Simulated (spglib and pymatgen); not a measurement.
Space group P4/mnc (No. 128); a = 8.5128 Å, b = 8.5128 Å, c = 9.2712 Å, α = 90.00°, β = 90.00°, γ = 90.00°

```
atom  site  symmetry       x       y       z
----  ----  --------  ------  ------  ------
Tl      8h       m..  0.3889  0.1758  0.0000
Tl      4e       4..  0.0000  0.0000  0.1943
S       2b     4/m..  0.0000  0.0000  0.5000
Cl      8g       ..2  0.1722  0.3278  0.2500
```

Problem. Expand the sites to the full conventional cell.

Solution. 22 atoms, in fractional coordinates:

```json
[
 {"atom": "Tl", "x": "0.1111", "y": "0.6758", "z": "0.5000"},
 {"atom": "Tl", "x": "0.1758", "y": "0.6111", "z": "0.0000"},
 {"atom": "Tl", "x": "0.3242", "y": "0.1111", "z": "0.5000"},
 {"atom": "Tl", "x": "0.3889", "y": "0.1758", "z": "0.0000"},
 {"atom": "Tl", "x": "0.6111", "y": "0.8242", "z": "0.0000"},
 {"atom": "Tl", "x": "0.6758", "y": "0.8889", "z": "0.5000"},
 {"atom": "Tl", "x": "0.8242", "y": "0.3889", "z": "0.0000"},
 {"atom": "Tl", "x": "0.8889", "y": "0.3242", "z": "0.5000"},
 {"atom": "Tl", "x": "0.0000", "y": "0.0000", "z": "0.1943"},
 {"atom": "Tl", "x": "0.0000", "y": "0.0000", "z": "0.8057"},
 {"atom": "Tl", "x": "0.5000", "y": "0.5000", "z": "0.3057"},
 {"atom": "Tl", "x": "0.5000", "y": "0.5000", "z": "0.6943"},
 {"atom": "S", "x": "0.0000", "y": "0.0000", "z": "0.5000"},
 {"atom": "S", "x": "0.5000", "y": "0.5000", "z": "0.0000"},
 {"atom": "Cl", "x": "0.1722", "y": "0.3278", "z": "0.2500"},
 {"atom": "Cl", "x": "0.1722", "y": "0.3278", "z": "0.7500"},
 {"atom": "Cl", "x": "0.3278", "y": "0.8278", "z": "0.2500"},
 {"atom": "Cl", "x": "0.3278", "y": "0.8278", "z": "0.7500"},
 {"atom": "Cl", "x": "0.6722", "y": "0.1722", "z": "0.2500"},
 {"atom": "Cl", "x": "0.6722", "y": "0.1722", "z": "0.7500"},
 {"atom": "Cl", "x": "0.8278", "y": "0.6722", "z": "0.2500"},
 {"atom": "Cl", "x": "0.8278", "y": "0.6722", "z": "0.7500"}
]
```

Structure: Materials Project mp-28242, relaxed with DFT. Worked out with spglib and pymatgen to 0.01 Å.
